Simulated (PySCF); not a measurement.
Gas-phase reaction: B₂O₃ + H ⇌ BO + HBO₂

Computed with PySCF and rigid-rotor harmonic-oscillator thermochemistry at 1 bar. Table values come from the NASA 1993 polynomials. After a fit of one offset per element over all species, the range-separated, M06-2X, PBE0/def2-QZVP and CCSD(T)/def2-TZVPP enthalpies, where run, lie to one side of the table for BO (+18 kJ/mol): a fault of the table's entry, another state or a shared error of the levels is possible; this was not checked at source. † marks an energy on the PBE0/def2-TZVP geometry and frequencies; other levels use their own. MP2 freezes the core. 6-31G* has spherical d functions here. Open shells (unrestricted): H (multiplicity 2), BO (multiplicity 2); the rest are closed-shell singlets. For this reaction the table lies outside the span of B3LYP, CCSD(T), M06-2X, MP2, PBE0, r2SCAN, ωB97M-V, ωB97X-V in their largest bases here; which side is off was not settled. MP2 isn't extrapolated to the basis-set limit. The table's entry may be an old estimate for B₂O₃, BO, HBO₂ (not checked at source).

```json
[
 {"level": "table", "ΔH°(298 K), kJ": "57.3"},
 {"level": "BLYP/def2-TZVP†", "ΔH°(298 K), kJ": "[?]"},
 {"level": "HF/6-31G*", "ΔH°(298 K), kJ": "111.7"},
 {"level": "HF/def2-TZVP†", "ΔH°(298 K), kJ": "[?]"},
 {"level": "MP2/def2-SVP†", "ΔH°(298 K), kJ": "[?]"},
 {"level": "PBE/def2-TZVP†", "ΔH°(298 K), kJ": "[?]"},
 {"level": "PBE0/def2-SVP†", "ΔH°(298 K), kJ": "104.7"},
 {"level": "LDA/def2-TZVP†", "ΔH°(298 K), kJ": "102.1"}
]
```

### Question
Some entries are withheld; supply them.

### Answer

- BLYP/def2-TZVP†, ΔH°(298 K), kJ: 80.7
- HF/def2-TZVP†, ΔH°(298 K), kJ: 90.0
- MP2/def2-SVP†, ΔH°(298 K), kJ: 111.2
- PBE/def2-TZVP†, ΔH°(298 K), kJ: 87.6
